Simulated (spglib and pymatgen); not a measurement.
Ho6Zn23: cubic, a = 12.5140 Å, b = 12.5140 Å, c = 12.5140 Å, α = 90.00°, β = 90.00°, γ = 90.00°.

Q: Give the spacings of the planes (010) and (102) and the angle between them.

A: d(010) = 12.514 Å, d(102) = 5.596 Å, angle between normals 90.0°; both lie in the zone [2 0 -1].

Q: Compute d for (3 0 -1) and (2 -2 3) and their interplanar angle.

A: d(3 0 -1) = 3.957 Å, d(2 -2 3) = 3.035 Å, angle between normals 76.7°; both lie in the zone [-2 -11 -6].

Q: Compute d for (1 3 -1) and (1 -1 3) and their interplanar angle.

A: d(1 3 -1) = 3.773 Å, d(1 -1 3) = 3.773 Å, angle between normals 117.0°; both lie in the zone [2 -1 -1].

The structure is the DFT-relaxed one (GGA, GGA+U or r2SCAN) of Materials Project entry mp-1192847. (spglib and pymatgen; tolerance 0.01 Å.)
